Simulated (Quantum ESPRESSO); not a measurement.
Output of a Quantum ESPRESSO run (abridged):

```
     Message from routine setup:
     using ibrav=0 with symmetry is DISCOURAGED, use correct ibrav instead
     G-vector sticks info
     --------------------
     sticks:   dense  smooth     PW     G-vecs:    dense   smooth      PW
     Sum        1615     805    257                26139     9221    1693

     bravais-lattice index     =            0
     lattice parameter (alat)  =       8.5261  a.u.
     unit-cell volume          =     269.7888 (a.u.)^3
     number of atoms/cell      =            3
     number of atomic types    =            2
     number of electrons       =        22.00
     number of Kohn-Sham states=           15
     kinetic-energy cutoff     =      40.0000  Ry
     charge density cutoff     =     320.0000  Ry
     scf convergence threshold =      1.0E-09
     mixing beta               =       0.5000
     number of iterations used =            8  plain     mixing
     Exchange-correlation= SLA  PW   PBE  PBE
                           (   1   4   3   4   0   0   0)

     crystal axes: (cart. coord. in units of alat)
               a(1) = (  -0.354665   0.354665   0.865116 )
               a(2) = (   0.354665  -0.354665   0.865116 )
               a(3) = (   0.354665   0.354665  -0.865116 )

     reciprocal axes: (cart. coord. in units 2 pi/alat)
               b(1) = (  0.000000  1.409783  0.577957 )
               b(2) = (  1.409783  0.000000  0.577957 )
               b(3) = (  1.409783  1.409783  0.000000 )

     ./si_pbe_v1.uspp.F.UPF
     Pseudo is Ultrasoft + core correction, Zval =  4.0
     Using radial grid of  899 points,  6 beta functions with:
     Q(r) pseudized with  8 coefficients,  rinner =    0.900   0.900   0.900
                                                       0.900   0.900

     ./w_pbe_v1.2.uspp.F.UPF
     Pseudo is Ultrasoft + core correction, Zval = 14.0
     Using radial grid of  923 points,  8 beta functions with:
     Q(r) pseudized with  6 coefficients,  rinner =    1.350   1.350   1.350
                                                       1.350   1.350   1.350
                                                       1.350

     atomic species   valence    mass     pseudopotential
     Si                4.00    28.08500     Si( 1.00)
     W                14.00   183.84000     W ( 1.00)

      8 Sym. Ops. (no inversion) found

   Cartesian axes

     site n.     atom                  positions (alat units)
         1        Si     tau(   1) = (   0.0000000   0.0000000   1.1616868  )
         2        Si     tau(   2) = (   0.0000000   0.0000000   0.5796279  )
         3        W      tau(   3) = (   0.0000000   0.0000000   0.0000000  )

     number of k points=    40  Gaussian smearing, width (Ry)=  0.0073
                       cart. coord. in units 2pi/alat
        k(    1) = (   0.0000000   0.0000000   0.0000000), wk =   0.0058309
        k(    2) = (   0.2013976   0.2013976   0.0000000), wk =   0.0233236
        k(    3) = (   0.4027951   0.4027951   0.0000000), wk =   0.0233236
   [... 37 lines left out ...]

     Dense  grid:    26139 G-vectors     FFT dimensions: (  50,  50,  50)

     Smooth grid:     9221 G-vectors     FFT dimensions: (  36,  36,  36)

     Initial potential from superposition of free atoms

     starting charge      21.8983, renormalised to      22.0000

     negative rho (up, down):  6.201E-02 0.000E+00

     Self-consistent Calculation

     iteration #  1     ecut=    40.00 Ry     beta= 0.50
     Davidson diagonalization with overlap
     ethr =  1.00E-02,  avg # of iterations =  3.2

     Threshold (ethr) on eigenvalues was too large:
     Diagonalizing with lowered threshold

     Davidson diagonalization with overlap
     ethr =  1.88E-04,  avg # of iterations =  3.3

     negative rho (up, down):  6.374E-02 0.000E+00

     total energy              =    -178.39904335 Ry
     estimated scf accuracy    <       0.04594016 Ry

     iteration #  2     ecut=    40.00 Ry     beta= 0.50
     Davidson diagonalization with overlap
     ethr =  2.09E-04,  avg # of iterations =  2.0

     negative rho (up, down):  6.528E-02 0.000E+00

     total energy              =    -178.40101529 Ry
     estimated scf accuracy    <       0.00970836 Ry

     iteration #  3     ecut=    40.00 Ry     beta= 0.50
     Davidson diagonalization with overlap
     ethr =  4.41E-05,  avg # of iterations =  2.2

     negative rho (up, down):  6.604E-02 0.000E+00

     total energy              =    -178.40215880 Ry
     estimated scf accuracy    <       0.00307956 Ry

   [... 4 blocks of this kind left out ...]

     iteration #  8     ecut=    40.00 Ry     beta= 0.50
     Davidson diagonalization with overlap
     ethr =  2.74E-10,  avg # of iterations =  2.2

     negative rho (up, down):  6.615E-02 0.000E+00

     total energy              =    -178.40260702 Ry
     estimated scf accuracy    <       0.00000002 Ry

     iteration #  9     ecut=    40.00 Ry     beta= 0.50
     Davidson diagonalization with overlap
     ethr =  8.22E-11,  avg # of iterations =  2.0

     negative rho (up, down):  6.615E-02 0.000E+00

     End of self-consistent calculation

          k = 0.0000 0.0000 0.0000 (  1147 PWs)   bands (ev):

   -56.8858 -21.1739 -21.1060 -21.1060   2.7565  10.1070  13.2189  13.6637
    14.0276  14.0276  17.6740  19.6746  19.7581  20.2407  20.2407

          k = 0.2014 0.2014 0.0000 (  1155 PWs)   bands (ev):

   -56.8828 -21.1661 -21.1476 -21.1428   3.4095  10.6725  12.0406  12.6861
    13.8381  15.0716  15.3838  19.4156  20.6316  20.6739  21.0388

   [... 38 blocks of this kind left out ...]

     the Fermi energy is    16.8842 ev

!    total energy              =    -178.40260702 Ry
     estimated scf accuracy    <          1.6E-10 Ry
     smearing contrib. (-TS)   =      -0.00012074 Ry
     internal energy E=F+TS    =    -178.40248628 Ry

     The total energy is F=E-TS. E is the sum of the following terms:
     one-electron contribution =     -29.12360665 Ry
     hartree contribution      =      26.85493914 Ry
     xc contribution           =     -50.27200365 Ry
     ewald contribution        =    -125.86181512 Ry

     convergence has been achieved in   9 iterations

     negative rho (up, down):  6.615E-02 0.000E+00

     Forces acting on atoms (cartesian axes, Ry/au):

     atom    1 type  1   force =     0.00000000    0.00000000   -0.02391819
     atom    2 type  1   force =     0.00000000   -0.00000000    0.00865078
     atom    3 type  2   force =     0.00000000    0.00000000    0.01526742

     Total force =     0.029665     Total SCF correction =     0.000019

     negative rho (up, down):  6.615E-02 0.000E+00
          total   stress  (Ry/bohr**3)                   (kbar)     P=       42.27
   0.00028698  -0.00000000  -0.00000000           42.22       -0.00       -0.00
   0.00000000   0.00028698   0.00000000            0.00       42.22        0.00
  -0.00000000   0.00000000   0.00028806           -0.00        0.00       42.37

   JOB DONE.
```

Problem. Reconstruct the input of this run.

Solution. Other spellings and defaults could give the same log, and not every line can be read from it. The input that was run (DFT, PBE, plane waves, GBRV 1.5 ultrasoft (PBE) pseudopotentials):

```fortran
&control
 calculation = 'scf',
 prefix = 'scf',
 outdir = './tmp/',
 pseudo_dir = './',
 tprnfor = .true.,
 tstress = .true.,
/
&system
 ibrav = 0,
 nat = 3,
 ntyp = 2,
 ecutwfc = 40,
 ecutrho = 320,
 occupations = 'smearing',
 smearing = 'gaussian',
 degauss = 0.0073499,
/
&electrons
 conv_thr = 1.0d-9,
 mixing_beta = 0.5,
/
ATOMIC_SPECIES
Si    28.0850  si_pbe_v1.uspp.F.UPF
W    183.8400  w_pbe_v1.2.uspp.F.UPF
ATOMIC_POSITIONS crystal
Si    0.6714050000    0.6714050000    0.0000000000
Si    0.3350000000    0.3350000000    0.0000000000
W     0.0000000000    0.0000000000    0.0000000000
K_POINTS automatic
7 7 7  0 0 0
CELL_PARAMETERS bohr
  -3.0239113987     3.0239113987     7.3760829446
   3.0239113987    -3.0239113987     7.3760829446
   3.0239113987     3.0239113987    -7.3760829446
```

The starting cell has typed, rounded lattice constants, without a prior relaxation at this level. Its lattice was rescaled by up to half a per cent. One atom was moved a little off its site on purpose. Spin polarisation is off. With a pressure of about 4 GPa the cell is away from its equilibrium volume at this level.
